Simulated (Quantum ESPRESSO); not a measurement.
# KGeF3 (cubic perovskite type): gap and tunnelling decay against the lattice constant, part 3 of 4

Wanted: energy, gap and decay constants of KGeF3 (cubic perovskite type) over a range of lattice constants.

Quantum ESPRESSO 7.5; plane-wave DFT, PBE, GBRV ultrasoft pseudopotentials.

So far: Starting point; SCF with pw.x, a = 4.164 Å; Complex bands with pwcond.x, a = 4.164 Å; Self-consistent run, a = 4.297 Å.

The structure was built from a prototype and need not be the compound's stable phase.

## Step 5: Complex bands with pwcond.x, a = 4.297 Å

Level of this step: complex band structure by pwcond; plane-wave DFT, PBE, GBRV ultrasoft pseudopotentials (Quantum ESPRESSO).

a1.cbs.in reads:

```
&inputcond
  outdir = './out'
  prefixl = 'a1.scf'
  band_file = 'a1.cbs'
  ikind = 0
  ewind = 4.0
  epsproj = 1e-05
  nz1 = 7
  energy0 = 9.45
  denergy = -0.35
/
3
  0.00000000 0.00000000 1.00000000
  0.50000000 0.00000000 1.00000000
  0.50000000 0.50000000 1.00000000
31
```

On the command line:

```
OMP_NUM_THREADS=1 mpirun -n 2 pwcond.x -in a1.cbs.in > a1.cbs.out
```

The program printed:

```text
[banner, memory and clock lines left out]
Program PWCOND v.7.5 starts
[citation notice left out]

[...]
./out/a1.scf.save/

     IMPORTANT: XC functional enforced from input :
     Exchange-correlation= PBE
                           (   1   4   3   4   0   0   0)
     Any further DFT definition will be discarded
     Please, verify this is what you really want

     Check: negative core charge=   -0.000001
     Reading collected, re-writing distributed wavefunctions

===== INPUT FILE containing the left lead =====

     GEOMETRY:

[...]
---  E-Ef =   -0.7000000  k =    0.5000000   0.5000000
---  ie =         30  ik =          3
 Nchannels of the left tip =            1
 Right moving states:
   k1(2pi/a)   k2(2pi/a)   E-Ef (eV)
   0.3190901  -0.0000000  -0.7000000
 Left moving states:
   k1(2pi/a)   k2(2pi/a)   E-Ef (eV)
  -0.3190901  -0.0000000  -0.7000000

---  E-Ef =   -1.0500000  k =    0.5000000   0.5000000
---  ie =         31  ik =          3
 Nchannels of the left tip =            1
 Right moving states:
   k1(2pi/a)   k2(2pi/a)   E-Ef (eV)
   0.2284221  -0.0000000  -1.0500000
 Left moving states:
   k1(2pi/a)   k2(2pi/a)   E-Ef (eV)
  -0.2284221  -0.0000000  -1.0500000

[...]
```

Run time: 4.1 min. Hardware: 2 MPI ranks of Arm Neoverse N1, shared host; peak memory 0.16 GiB.

K across = (0, 0) in the cell's reciprocal vectors; values within 0.0025 1/Å of each other count once, columns are sorted by size at each energy, a dash where no further value was kept. Im kz of the slowest decaying states against energy, zero at the highest filled level of the SCF mesh:

```csv
energy (eV),decay 1 (Å⁻¹),decay 2 (Å⁻¹),decay 3 (Å⁻¹)
-1.05,0.282,0.683,0.847
-0.70,0.289,0.662,0.836
0.00,0.288,0.613,0.807
0.35,0.28,0.584,0.789
1.05,0.244,0.513,0.746
1.40,0.211,0.47,0.72
2.10,0.358,0.658,0.716
2.45,0.272,0.62,0.678
2.80,0.088,0.575,0.634
3.50,0.173,0.455,0.525
3.85,0.184,0.365,0.448
4.55,0.242,0.433,0.808
4.90,0.1,0.257,0.729
5.60,0.301,0.519,1.34
5.95,0.091,0.119,0.224
6.30,0.105,0.265,0.308
7.00,0.134,0.285,0.384
7.35,0.126,0.364,0.414
8.05,0.046,0.136,0.411
8.40,0.187,0.408,0.459
9.10,0.139,0.366,0.465
9.45,0.326,0.463,0.534
```

## Step 6: Ground state, a = 4.43 Å

a2.scf.in reads:

```
&control
  prefix = 'a2.scf'
  outdir = './out'
  pseudo_dir = './pseudo'
  calculation = 'scf'
  tprnfor = .true.
/
&system
  ibrav = 0
  nat = 5
  ntyp = 3
  ecutwfc = 40
  ecutrho = 200
  occupations = 'fixed'
  nbnd = 26
/
&electrons
  conv_thr = 1e-09
  mixing_beta = 0.6
  electron_maxstep = 120
/
ATOMIC_SPECIES
  K   39.0983  k_pbe_v1.4.uspp.F.UPF
  F   18.9984  f_pbe_v1.4.uspp.F.UPF
  Ge  72.6300  ge_pbe_v1.4.uspp.F.UPF
CELL_PARAMETERS angstrom
  4.43000000000000 0.00000000000000 0.00000000000000
  0.00000000000000 4.43000000000000 0.00000000000000
  0.00000000000000 0.00000000000000 4.43000000000000
ATOMIC_POSITIONS crystal
  K   0.000000000000 0.000000000000 0.000000000000
  F   0.500000000000 0.500000000000 0.000000000000
  Ge  0.500000000000 0.500000000000 0.500000000000
  F   0.500000000000 0.000000000000 0.500000000000
  F   0.000000000000 0.500000000000 0.500000000000
K_POINTS automatic
  6 6 6 0 0 0
```

On the command line:

```
OMP_NUM_THREADS=1 mpirun -n 2 pw.x -nk 2 -in a2.scf.in > a2.scf.out
```

The program printed:

```text
[banner, memory and clock lines left out]
Program PWSCF v.7.5 starts
[...]
Message from routine setup:
[...]
number of electrons       =        44.00
     number of Kohn-Sham states=           26
     kinetic-energy cutoff     =      40.0000  Ry
     charge density cutoff     =     200.0000  Ry
[...]
number of k points=    20
[...]
Dense  grid:    28113 G-vectors     FFT dimensions: (  40,  40,  40)
[...]
Starting wfcs are   29 randomized atomic wfcs
[...]
estimated scf accuracy    <       0.47940170 Ry
[...]
estimated scf accuracy    <       0.38366966 Ry
[...]
estimated scf accuracy    <       0.00318593 Ry
[...]
estimated scf accuracy    <       0.00035401 Ry
[...]
estimated scf accuracy    <       0.00000903 Ry
[...]
estimated scf accuracy    <       0.00000038 Ry
[...]
estimated scf accuracy    <       0.00000004 Ry
[...]
estimated scf accuracy    <          5.9E-09 Ry
[...]
highest occupied, lowest unoccupied level (ev):     5.5921    7.5116
!    total energy              =    -416.86985474 Ry
     estimated scf accuracy    <          7.0E-11 Ry
[...]
one-electron contribution =    -255.17298662 Ry
     hartree contribution      =     155.05233233 Ry
     xc contribution           =     -95.40683683 Ry
     ewald contribution        =    -221.34236363 Ry
     convergence has been achieved in   9 iterations
[...]
Total force =     0.000000     Total SCF correction =     0.000000
[...]
```

It took 23 s on 2 MPI ranks; peak memory 0.2 GiB.

This step gave:

| Property | Result |
| --- | --- |
| free energy | -5671.8033 eV |
| valence top, on the run's zero | 5.592 eV |
| conduction bottom, on the run's zero | 7.512 eV |
| gap by band count | 1.919 eV |

The run needed 9 iterations to bring the estimated error under 1e-09 Ry.

## Step 7: Complex bands with pwcond.x, a = 4.43 Å

a2.cbs.in, as its differences from the input of step 5:

```diff
@@ -2,4 +2,4 @@
   outdir = './out'
-  prefixl = 'a1.scf'
-  band_file = 'a1.cbs'
+  prefixl = 'a2.scf'
+  band_file = 'a2.cbs'
   ikind = 0
```

On the command line:

```
OMP_NUM_THREADS=1 mpirun -n 2 pwcond.x -in a2.cbs.in > a2.cbs.out
```

The program printed:

```text
[banner, memory and clock lines left out]
Program PWCOND v.7.5 starts
[citation notice left out]

[...]
./out/a2.scf.save/

     IMPORTANT: XC functional enforced from input :
     Exchange-correlation= PBE
                           (   1   4   3   4   0   0   0)
     Any further DFT definition will be discarded
     Please, verify this is what you really want

     Check: negative core charge=   -0.000001
     Reading collected, re-writing distributed wavefunctions

===== INPUT FILE containing the left lead =====

     GEOMETRY:

[...]
---  E-Ef =   -0.7000000  k =    0.5000000   0.5000000
---  ie =         30  ik =          3
 Nchannels of the left tip =            1
 Right moving states:
   k1(2pi/a)   k2(2pi/a)   E-Ef (eV)
   0.2912881  -0.0000000  -0.7000000
 Left moving states:
   k1(2pi/a)   k2(2pi/a)   E-Ef (eV)
  -0.2912881  -0.0000000  -0.7000000

---  E-Ef =   -1.0500000  k =    0.5000000   0.5000000
---  ie =         31  ik =          3
 Nchannels of the left tip =            1
 Right moving states:
   k1(2pi/a)   k2(2pi/a)   E-Ef (eV)
   0.1749174  -0.0000000  -1.0500000
 Left moving states:
   k1(2pi/a)   k2(2pi/a)   E-Ef (eV)
  -0.1749174  -0.0000000  -1.0500000

[...]
```

Elapsed: 5.1 min, on 2 MPI ranks; peak memory 0.17 GiB.

K across = (0, 0) in the cell's reciprocal vectors; values within 0.0025 1/Å of each other count once, columns are sorted by size at each energy, a dash where no further value was kept. The Im kz of the slowest decaying states by energy, zero at the highest filled level of the SCF mesh:

| energy (eV) | decay 1 (Å⁻¹) | decay 2 (Å⁻¹) | decay 3 (Å⁻¹) |
| --- | --- | --- | --- |
| -1.05 | 0.275 | 0.713 | 0.872 |
| -0.70 | 0.287 | 0.697 | 0.867 |
| 0.00 | 0.294 | 0.658 | 0.849 |
| 0.35 | 0.291 | 0.634 | 0.837 |
| 1.05 | 0.267 | 0.575 | 0.805 |
| 1.40 | 0.244 | 0.54 | 0.785 |
| 2.10 | 0.156 | 0.453 | 0.738 |
| 2.45 | 0.396 | 0.71 | 0.776 |
| 2.80 | 0.324 | 0.678 | 0.743 |
| 3.50 | 0.076 | 0.598 | 0.669 |
| 3.85 | 0.16 | 0.547 | 0.625 |
| 4.55 | 0.146 | 0.404 | 0.516 |
| 4.90 | 0.033 | 0.282 | 0.365 |
| 5.60 | 0.183 | 0.234 | 0.731 |
| 5.95 | 0.124 | 0.181 | 0.301 |
| 6.30 | 0.058 | 0.216 | 0.294 |
| 7.00 | 0.177 | 0.261 | 0.415 |
| 7.35 | 0.163 | 0.337 | 0.44 |
| 8.05 | 0.116 | 0.365 | 0.41 |
| 8.40 | 0.054 | 0.14 | 0.395 |
| 9.10 | 0.184 | 0.396 | 0.451 |
| 9.45 | 0.123 | 0.375 | 0.454 |

K across = (1/2, 0) in the cell's reciprocal vectors; values within 0.0025 1/Å of each other count once, columns are sorted by size at each energy, a dash where no further value was kept. The Im kz of the slowest decaying states by energy, zero at the highest filled level of the SCF mesh:

```
energy (eV)  decay 1 (Å⁻¹)  decay 2 (Å⁻¹)  decay 3 (Å⁻¹)
      -1.05          0.118           0.85          0.917
      -0.70          0.183          0.843          0.894
       0.00          0.234          0.816          0.838
       0.35          0.242          0.796          0.804
       1.05          0.234          0.723          0.742
       1.40          0.218           0.67          0.705
       2.10          0.148          0.492          0.587
       2.45          0.061          0.422          0.863
       2.80          0.484          0.824          0.943
       3.50          0.578          0.733           0.86
       3.85           0.59          0.679          0.806
       4.55           0.55          0.583          0.673
       4.90          0.473          0.549          0.564
       5.60          0.062          0.171          0.263
       5.95          0.061          0.204          0.539
       6.30          0.157          0.249          0.375
       7.00          0.141          0.227          0.387
       7.35          0.403          0.441          0.521
       8.05          0.098           0.27           0.37
       8.40          0.075          0.129          0.344
       9.10          0.172          0.216          0.275
       9.45          0.123          0.168          0.221
```

K across = (1/2, 1/2) in the cell's reciprocal vectors; values within 0.0025 1/Å of each other count once, columns are sorted by size at each energy, a dash where no further value was kept. Table of Im kz of the slowest decaying states by energy, zero at the highest filled level of the SCF mesh:

```
energy (eV)  decay 1 (Å⁻¹)  decay 2 (Å⁻¹)  decay 3 (Å⁻¹)
      -1.05          0.697           1.05           1.16
      -0.70          0.682           1.06           1.19
       0.00           0.63           1.08           1.14
       0.35          0.127          0.592           1.09
       1.05          0.153          0.481           1.01
       1.40          0.133          0.391           0.97
       2.10          0.884           1.08           1.13
       2.45          0.838           1.07           1.11
       2.80          0.278          0.791           1.07
       3.50          0.441          0.687           1.04
       3.85          0.481          0.629           1.03
       4.55          0.491          0.523          0.974
       4.90          0.404          0.531          0.942
       5.60          0.042          0.126          0.523
       5.95          0.135          0.502          0.821
       6.30          0.101          0.462          0.773
       7.00          0.167          0.662          0.704
       7.35           0.12          0.593          0.605
       8.05          0.047          0.489           0.58
       8.40          0.081          0.235          0.538
       9.10          0.479          0.712          0.775
       9.45          0.493          0.782          0.814
```

## Step 8: Ground state, a = 4.563 Å

a3.scf.in, as its differences from the input of step 6:

```diff
@@ -1,3 +1,3 @@
 &control
-  prefix = 'a2.scf'
+  prefix = 'a3.scf'
   outdir = './out'
@@ -26,5 +26,5 @@
 CELL_PARAMETERS angstrom
-  4.43000000000000 0.00000000000000 0.00000000000000
-  0.00000000000000 4.43000000000000 0.00000000000000
-  0.00000000000000 0.00000000000000 4.43000000000000
+  4.56300000000000 0.00000000000000 0.00000000000000
+  0.00000000000000 4.56300000000000 0.00000000000000
+  0.00000000000000 0.00000000000000 4.56300000000000
 ATOMIC_POSITIONS crystal
```

On the command line:

```
OMP_NUM_THREADS=1 mpirun -n 2 pw.x -nk 2 -in a3.scf.in > a3.scf.out
```

The program printed:

```text
[banner, memory and clock lines left out]
Program PWSCF v.7.5 starts
[...]
Message from routine setup:
[...]
number of electrons       =        44.00
     number of Kohn-Sham states=           26
     kinetic-energy cutoff     =      40.0000  Ry
     charge density cutoff     =     200.0000  Ry
[...]
number of k points=    20
[...]
Dense  grid:    30647 G-vectors     FFT dimensions: (  40,  40,  40)
[...]
Starting wfcs are   29 randomized atomic wfcs
[...]
estimated scf accuracy    <       0.53533026 Ry
[...]
estimated scf accuracy    <       0.47138198 Ry
[...]
estimated scf accuracy    <       0.00425280 Ry
[...]
estimated scf accuracy    <       0.00039056 Ry
[...]
estimated scf accuracy    <       0.00001117 Ry
[...]
estimated scf accuracy    <       0.00000038 Ry
[...]
estimated scf accuracy    <       0.00000002 Ry
[...]
estimated scf accuracy    <          1.3E-09 Ry
[...]
highest occupied, lowest unoccupied level (ev):     4.1126    6.3960
!    total energy              =    -416.86464806 Ry
     estimated scf accuracy    <          1.1E-10 Ry
[...]
one-electron contribution =    -265.69367539 Ry
     hartree contribution      =     159.01230352 Ry
     xc contribution           =     -95.29248706 Ry
     ewald contribution        =    -214.89078914 Ry
     convergence has been achieved in   9 iterations
[...]
Total force =     0.000000     Total SCF correction =     0.000000
[...]
```

Elapsed: 24 s, on 2 MPI ranks; peak memory 0.26 GiB.

This step gave:

```
free energy                          : -5671.7325 eV
valence top, on the run's zero       : 4.113 eV
conduction bottom, on the run's zero : 6.396 eV
gap by band count                    : 2.283 eV
```

## Step 9: Complex band structure, a = 4.563 Å

a3.cbs.in, as its differences from the input of step 7:

```diff
@@ -2,4 +2,4 @@
   outdir = './out'
-  prefixl = 'a2.scf'
-  band_file = 'a2.cbs'
+  prefixl = 'a3.scf'
+  band_file = 'a3.cbs'
   ikind = 0
```

On the command line:

```
OMP_NUM_THREADS=1 mpirun -n 2 pwcond.x -in a3.cbs.in > a3.cbs.out
```

The program printed:

```text
[banner, memory and clock lines left out]
Program PWCOND v.7.5 starts
[citation notice left out]

[...]
./out/a3.scf.save/

     IMPORTANT: XC functional enforced from input :
     Exchange-correlation= PBE
                           (   1   4   3   4   0   0   0)
     Any further DFT definition will be discarded
     Please, verify this is what you really want

     Check: negative core charge=   -0.000001
     Reading collected, re-writing distributed wavefunctions

===== INPUT FILE containing the left lead =====

     GEOMETRY:

[...]
---  E-Ef =   -0.7000000  k =    0.5000000   0.5000000
---  ie =         30  ik =          3
 Nchannels of the left tip =            1
 Right moving states:
   k1(2pi/a)   k2(2pi/a)   E-Ef (eV)
   0.2584169  -0.0000000  -0.7000000
 Left moving states:
   k1(2pi/a)   k2(2pi/a)   E-Ef (eV)
  -0.2584169  -0.0000000  -0.7000000

---  E-Ef =   -1.0500000  k =    0.5000000   0.5000000
---  ie =         31  ik =          3
 Nchannels of the left tip =            1
 Right moving states:
   k1(2pi/a)   k2(2pi/a)   E-Ef (eV)
   0.0729096   0.0000000  -1.0500000
 Left moving states:
   k1(2pi/a)   k2(2pi/a)   E-Ef (eV)
  -0.0729096   0.0000000  -1.0500000

[...]
```

Wall time 5.6 min (2 MPI ranks); peak memory 0.17 GiB; 11 min of CPU time.

K across = (0, 0) in the cell's reciprocal vectors; values within 0.0025 1/Å of each other count once, columns are sorted by size at each energy, a dash where no further value was kept. The Im kz of the slowest decaying states by energy, zero at the highest filled level of the SCF mesh:

| energy (eV) | decay 1 (Å⁻¹) | decay 2 (Å⁻¹) | decay 3 (Å⁻¹) |
| --- | --- | --- | --- |
| -1.05 | 0.262 | 0.729 | 0.881 |
| -0.70 | 0.28 | 0.719 | 0.882 |
| 0.00 | 0.296 | 0.69 | 0.874 |
| 0.35 | 0.297 | 0.67 | 0.867 |
| 1.05 | 0.281 | 0.621 | 0.844 |
| 1.40 | 0.264 | 0.591 | 0.829 |
| 2.10 | 0.201 | 0.518 | 0.792 |
| 2.45 | 0.139 | 0.473 | 0.769 |
| 2.80 | 0.419 | 0.744 | 0.817 |
| 3.50 | 0.253 | 0.683 | 0.757 |
| 3.85 | 0.056 | 0.645 | 0.723 |
| 4.55 | 0.16 | 0.55 | 0.596 |
| 4.90 | 0.125 | 0.445 | 0.487 |
| 5.60 | 0.275 | 0.5 | 0.857 |
| 5.95 | 0.252 | 0.455 | 0.786 |
| 6.30 | 0.316 | 0.433 | 0.704 |
| 7.00 | 0.143 | 0.274 | 0.32 |
| 7.35 | 0.161 | 0.213 | 0.274 |
| 8.05 | 0.176 | 0.202 | 0.341 |
| 8.40 | 0.13 | 0.33 | 0.383 |
| 9.10 | 0.193 | 0.394 | 0.426 |
| 9.45 | 0.171 | 0.392 | 0.437 |

(Continued in part 4 of 4.)

[Logs are printed without paths, hosts, clocks, repeated set-up lines and the standing remarks that a program may print on its own settings, such as how far it seeks lower states.]

[Hosts, paths, dates, database ids (printed as entryN), source tags and the programs' standing remarks are cut or masked in the printed files.]

[Maps of the electrostatic potential energy from the unnamed code leave out the sawtooth potential of an applied field or a dipole correction, so their vacuum need not be flat; planar profiles and work functions include it.]
